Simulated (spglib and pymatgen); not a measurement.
# Na₂PSe₃ in Cmce

```cif
data_Na16P8Se24
_chemical_formula_sum 'Na16 P8 Se24'
_space_group_name_H-M_alt 'Cmce'
_space_group_IT_number 64
_space_group_name_Hall '-C 2ac 2'
_cell_length_a 11.81591
_cell_length_b 13.27928
_cell_length_c 8.02166
_cell_angle_alpha 90.000
_cell_angle_beta 90.000
_cell_angle_gamma 90.000
loop_
_atom_site_label
_atom_site_type_symbol
_atom_site_symmetry_multiplicity
_atom_site_Wyckoff_symbol
_atom_site_fract_x
_atom_site_fract_y
_atom_site_fract_z
_atom_site_occupancy
Na1 Na 8 e 0.25000 0.02781 0.25000 1
Na2 Na 8 f 0.00000 0.31528 0.34352 1
P1 P 8 f 0.00000 0.07820 0.44621 1
Se1 Se 16 g 0.15319 0.34625 0.03338 1
Se2 Se 8 f 0.00000 0.05323 0.17640 1
```

Task: What layers does a cut along (100) meet, and what is the surface unit cell?

Result: Surface mesh 8.022 Å × 13.279 Å, angle 90.0°, area 106.52 Å². The stacking repeats (up to a lateral shift) every 5.908 Å. Layers (atoms within 0.1 Å grouped), per mesh:

| layer | height (Å) | atoms | gap to next (Å) |
|---|---|---|---|
| 1 | 0.00 | Na4 P4 Se4 | 1.81 |
| 2 | 1.81 | Se4 | 1.14 |
| 3 | 2.95 | Na4 | 1.14 |
| 4 | 4.10 | Se4 | 1.81 |

Structure: Materials Project mp-567228, relaxed with DFT. (spglib and pymatgen; tolerance 0.01 Å.)
